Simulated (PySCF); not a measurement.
Gas-phase reaction: CH2F2 + C3H8 + 4 CCl3 → 2 CH2F + 6 CHCl2

Computed with PySCF and rigid-rotor harmonic-oscillator thermochemistry at 1 bar. † marks an energy on the PBE0/def2-TZVP geometry and frequencies; other levels use their own. CCSD(T) freezes the core. 6-31G* has spherical d functions here. Open shells (unrestricted): CCl3 (multiplicity 2), CH2F (multiplicity 2), CHCl2 (multiplicity 2); the rest are closed-shell singlets. B3LYP is the form with VWN-RPA correlation. CH2F, CHCl2: computed as isolated molecules; such fragments, hydroxides, amides, oligomers or adducts are transient or little studied in the gas. CCSD(T) isn't extrapolated to the basis-set limit; its ΔH°(298 K) is 747.6 kJ in def2-SVP and 723.7 kJ in def2-TZVPP. The harmonic model lacks anharmonicity and excited electronic states, which grow with temperature; levels with a mode under 35 cm⁻¹ are left out. Internal rotation in C3H8 is treated as a harmonic vibration of one conformer, which makes the entropy rough.

```json
[
 {"level": "B3LYP/def2-TZVP†", "ΔE electronic, kJ": "706", "ΔH°(298 K), kJ": "660", "ΔS°(298 K), J/K": "441", "ΔG°(1800 K), kJ": "-139"},
 {"level": "CCSD(T)/def2-SVP†", "ΔE electronic, kJ": "793", "ΔH°(298 K), kJ": "748", "ΔS°(298 K), J/K": "441", "ΔG°(1800 K), kJ": "-51"},
 {"level": "CCSD(T)/def2-TZVPP†", "ΔE electronic, kJ": "769", "ΔH°(298 K), kJ": "724", "ΔS°(298 K), J/K": "441", "ΔG°(1800 K), kJ": "-75"},
 {"level": "HF/6-31G*", "ΔE electronic, kJ": "527", "ΔH°(298 K), kJ": "480", "ΔS°(298 K), J/K": "434", "ΔG°(1800 K), kJ": "-303"},
 {"level": "HF/def2-TZVP†", "ΔE electronic, kJ": "512", "ΔH°(298 K), kJ": "466", "ΔS°(298 K), J/K": "441", "ΔG°(1800 K), kJ": "-333"},
 {"level": "PBE/def2-TZVP†", "ΔE electronic, kJ": "749", "ΔH°(298 K), kJ": "703", "ΔS°(298 K), J/K": "441", "ΔG°(1800 K), kJ": "-96"}
]
```
ΔH° is lowest at HF/def2-TZVP† and highest at CCSD(T)/def2-SVP†. No reference value is set beside these.
